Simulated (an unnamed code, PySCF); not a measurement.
Members of the series GeXY, Y = methyl; each row names its spin state. Isolated molecules, 0 K electronic values unless said otherwise. One relaxed conformer stands for each flexible species; it need not be the lowest. Strings in code marks are SMILES.

Quantity: adiabatic spin-state energy, in kcal/mol.

Level 1: B3LYP-D3(BJ)/def2-TZVP (PySCF)
Level 2: PBE0/cc-pVTZ // B3LYP-D3(BJ)/def2-TZVP (unnamed code)
Level 3: B3LYP/6-31G* // B3LYP-D3(BJ)/def2-TZVP (PySCF)
Level 4: SVWN5/6-31G* // B3LYP-D3(BJ)/def2-TZVP (PySCF)

| species | level 1 | level 2 | level 3 | level 4 |
|---|---|---|---|---|
| `[C-]#[N+][Ge][CH3]`: multiplicity 3 minus multiplicity 1 | 41.7 | 37.4 | 40.6 | 40.3 |
| `[CH3][Ge][CH]=O`: multiplicity 3 minus multiplicity 1 | 17.6 | 15.4 | 17.9 | 15.7 |
| `[CH3][Ge][Cl]`: multiplicity 3 minus multiplicity 1 | 43.3 | 39.4 | 42.4 | 44.1 |
